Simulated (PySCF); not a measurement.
Gas-phase reaction: GeH₃ + F → GeH₃F

Method: PySCF energies (xtb for GFN2) plus ideal-gas RRHO corrections (1 bar). † marks an energy on the PBE0/def2-TZVP geometry and frequencies; other levels use their own. MP2 and CCSD(T) freeze the core. 6-31G* has spherical d functions here. Open shells (unrestricted): GeH₃ (multiplicity 2), F (multiplicity 2); the rest are closed-shell singlets. GFN2 has no spin-polarisation term. Spin-orbit splitting is ignored; it lowers the true energy and changes the entropy of F. B3LYP is the form with VWN-RPA correlation. Ge: all electrons, no relativistic terms. GeH₃: computed as isolated molecules; such fragments, hydroxides, amides, oligomers or adducts are transient or little studied in the gas. MP2 isn't extrapolated to the basis-set limit. CCSD(T) isn't extrapolated to the basis-set limit.

```tsv
level	ΔH°(298 K), kJ
B3LYP/6-31G*	?
CCSD(T)/def2-SVP†	?
GFN2-xTB	?
M06-2X/def2-TZVP†	-531
MP2/def2-TZVPP†	-551
PBE/def2-TZVP†	?
PBE0/def2-QZVP†	-513
PBE0/def2-SVP†	-507
PBE0/def2-TZVP	-511
```

**Question.** What belongs in the gaps?

**Answer.** 
- B3LYP/6-31G*, ΔH°(298 K), kJ: -506
- CCSD(T)/def2-SVP†, ΔH°(298 K), kJ: -491
- GFN2-xTB, ΔH°(298 K), kJ: -550
- PBE/def2-TZVP†, ΔH°(298 K), kJ: -534
